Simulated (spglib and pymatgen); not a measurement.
Space group P6₃/mmc (No. 194); a = b = 4.996 Å, c = 7.870 Å, α = β = 90.00°, γ = 120.00°

```
atom  site  symmetry       x       y       z
----  ----  --------  ------  ------  ------
Eu      2b      -6m2  0.0000  0.0000  0.2500
In      4f       3m.  0.3333  0.6667  0.0448
```

Q: List all atoms of the conventional cell.

A: 6 atoms, in fractional coordinates:

```tsv
atom	x	y	z
Eu	0.0000	0.0000	0.2500
Eu	0.0000	0.0000	0.7500
In	0.3333	0.6667	0.0448
In	0.3333	0.6667	0.4552
In	0.6667	0.3333	0.5448
In	0.6667	0.3333	0.9552
```

Coordinates from mp-636316 of the Materials Project (computed, not measured). By spglib and pymatgen, symprec 0.01 Å.
